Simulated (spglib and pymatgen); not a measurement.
**DyZnIn in P6₃/mmc**

Space group P6₃/mmc (No. 194); a = b = 4.612 Å, c = 7.294 Å, α = β = 90.00°, γ = 120.00°

| atom | site | symmetry | x | y | z |
|---|---|---|---|---|---|
| Dy | 2a | -3m. | 0.0000 | 0.0000 | 0.0000 |
| Zn | 2d | -6m2 | 0.6667 | 0.3333 | 0.2500 |
| In | 2c | -6m2 | 0.3333 | 0.6667 | 0.2500 |

Q: Generate every atomic position in the conventional cell.

A: 6 atoms, in fractional coordinates:

| atom | x | y | z |
|---|---|---|---|
| Dy | 0.0000 | 0.0000 | 0.0000 |
| Dy | 0.0000 | 0.0000 | 0.5000 |
| Zn | 0.3333 | 0.6667 | 0.7500 |
| Zn | 0.6667 | 0.3333 | 0.2500 |
| In | 0.3333 | 0.6667 | 0.2500 |
| In | 0.6667 | 0.3333 | 0.7500 |

The structure is the DFT-relaxed one (GGA, GGA+U or r2SCAN) of Materials Project entry mp-1018681. Analysis: spglib and pymatgen, 0.01 Å.
